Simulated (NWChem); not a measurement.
|  | SMILES | formula | geometry optimised at |
|---|---|---|---|
| A | O=CO[SiH](F)F | CH2F2O2Si | PBE0/def2-SVP |
| B | O1C=NB(C1)O | C2H4BNO2 | PBE0/def2-SVP |
| C | NB1OC=CO1 | C2H4BNO2 | PBE0/def2-SVP |
| D | B(O)(N=C=O)C | C2H4BNO2 | PBE0/def2-SVP |

Rank by dipole moment, lowest first, as NWChem gives it at B3LYP/def2-TZVP. Flexible species stand in one conformer each, which need not be the lowest.

C (0.55 D), A (2.96 D), B (3.21 D), D (3.63 D)
